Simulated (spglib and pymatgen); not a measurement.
Space group Pbcm (No. 57); a = 5.519 Å, b = 10.052 Å, c = 8.988 Å, α = 90.00°, β = 90.00°, γ = 90.00°

```csv
atom,site,symmetry,x,y,z
Cs,4d,..m,0.7393,0.1053,0.2500
```

Task: List all atoms of the conventional cell.

Result: 4 atoms, in fractional coordinates:

| atom | x | y | z |
|---|---|---|---|
| Cs | 0.2607 | 0.6053 | 0.2500 |
| Cs | 0.2607 | 0.8947 | 0.7500 |
| Cs | 0.7393 | 0.1053 | 0.2500 |
| Cs | 0.7393 | 0.3947 | 0.7500 |

Structure: Materials Project mp-1182809, relaxed with DFT. Analysis: spglib and pymatgen, 0.01 Å.
